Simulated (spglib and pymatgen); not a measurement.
SrNdMgRuO₆ in Pc

Space group Pc (No. 7); a = 5.589 Å, b = 5.675 Å, c = 9.662 Å, α = 90.00°, β = 125.06°, γ = 90.00°

| atom | site | symmetry | x | y | z |
|---|---|---|---|---|---|
| Sr | 2a | 1 | 0.2450 | 0.2187 | 0.7496 |
| Nd | 2a | 1 | 0.7629 | 0.3024 | 0.2491 |
| Mg | 2a | 1 | 0.4994 | 0.2430 | 0.4986 |
| Ru | 2a | 1 | 0.0001 | 0.2476 | 0.0003 |
| O | 2a | 1 | 0.1494 | 0.0387 | 0.4544 |
| O | 2a | 1 | 0.8239 | 0.5217 | 0.0406 |
| O | 2a | 1 | 0.3355 | 0.2352 | 0.2433 |
| O | 2a | 1 | 0.6916 | 0.7246 | 0.2565 |
| O | 2a | 1 | 0.7575 | 0.0511 | 0.0453 |
| O | 2a | 1 | 0.2345 | 0.5333 | 0.4625 |

Question: Expand the sites to the full conventional cell.

Answer: 20 atoms, in fractional coordinates:

```csv
atom,x,y,z
Sr,0.2450,0.2187,0.7496
Sr,0.2450,0.7813,0.2496
Nd,0.7629,0.3024,0.2491
Nd,0.7629,0.6976,0.7491
Mg,0.4994,0.2430,0.4986
Mg,0.4994,0.7570,0.9986
Ru,0.0001,0.2476,0.0003
Ru,0.0001,0.7524,0.5003
O,0.1494,0.0387,0.4544
O,0.1494,0.9613,0.9544
O,0.8239,0.4783,0.5406
O,0.8239,0.5217,0.0406
O,0.3355,0.2352,0.2433
O,0.3355,0.7648,0.7433
O,0.6916,0.2754,0.7565
O,0.6916,0.7246,0.2565
O,0.7575,0.0511,0.0453
O,0.7575,0.9489,0.5453
O,0.2345,0.4667,0.9625
O,0.2345,0.5333,0.4625
```

Structure: Materials Project mp-1218129, relaxed with DFT. By spglib and pymatgen, symprec 0.01 Å.
